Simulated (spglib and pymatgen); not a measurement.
```cif
data_O24Re8Sb4
_chemical_formula_sum 'Re8 Sb4 O24'
_space_group_name_H-M_alt 'C2/c'
_space_group_IT_number 15
_space_group_name_Hall '-C 2yc'
_cell_length_a 16.08833
_cell_length_b 4.95889
_cell_length_c 5.50483
_cell_angle_alpha 90.000
_cell_angle_beta 91.699
_cell_angle_gamma 90.000
loop_
_atom_site_label
_atom_site_type_symbol
_atom_site_symmetry_multiplicity
_atom_site_Wyckoff_symbol
_atom_site_fract_x
_atom_site_fract_y
_atom_site_fract_z
_atom_site_occupancy
Re1 Re 8 f 0.18127 0.23298 0.39064 1
Sb1 Sb 4 e 0.00000 0.69553 0.25000 1
O1 O 8 f 0.06882 0.41214 0.42669 1
O2 O 8 f 0.13998 0.02898 0.11381 1
O3 O 8 f 0.28478 0.02341 0.32754 1
```

Question: Compute the powder pattern for Cu Kα radiation (λ = 1.54184 Å).

Answer: Simulated powder pattern, Cu Kα, λ = 1.54184 Å (kinematic, ideal powder, no thermal factors, no anomalous dispersion; the 30 strongest lines at most, above 1 %, up to 2θ = 90°):

| 2θ (°) | d (Å) | I/Imax (%) | hkl |
|---|---|---|---|
| 11.00 | 8.041 | 50 | (200) |
| 24.45 | 3.640 | 8.9 | (310) |
| 24.69 | 3.606 | 61 | (-1 1 1) |
| 24.90 | 3.575 | 67 | (111) |
| 29.14 | 3.064 | 100 | (-3 1 1) |
| 29.70 | 3.008 | 43 | (311) |
| 33.43 | 2.680 | 38 | (600) |
| 34.13 | 2.627 | 31 | (-2 0 2) |
| 36.23 | 2.479 | 25 | (020) |
| 37.48 | 2.399 | 15 | (511) |
| 40.27 | 2.240 | 27 | (402) |
| 46.60 | 1.949 | 6.3 | (-6 0 2) |
| 47.03 | 1.932 | 31 | (711) |
| 50.12 | 1.820 | 23 | (620) |
| 50.62 | 1.803 | 28 | (-2 2 2) |
| 53.75 | 1.705 | 21 | (113) |
| 54.38 | 1.687 | 10 | (-4 2 2) |
| 55.27 | 1.662 | 24 | (422) |
| 56.65 | 1.625 | 6.6 | (313) |
| 56.82 | 1.620 | 25 | (-9 1 1) |
| 58.54 | 1.577 | 6.1 | (-1 3 1) |
| 60.31 | 1.535 | 18 | (-5 1 3) |
| 60.87 | 1.522 | 11 | (-3 3 1) |
| 65.99 | 1.416 | 6.6 | (531) |
| 68.44 | 1.371 | 6.8 | (10 0 2) |
| 69.69 | 1.349 | 9.2 | (204)+(10 2 0) |
| 72.85 | 1.298 | 6.2 | (731) |
| 82.80 | 1.166 | 7.6 | (13 1 1) |
| 83.76 | 1.155 | 6.3 | (-5 3 3) |
| 86.07 | 1.130 | 6.0 | (-11 1 3) |

Structure: Materials Project mp-15910, relaxed with DFT. Worked out with spglib and pymatgen to 0.01 Å.
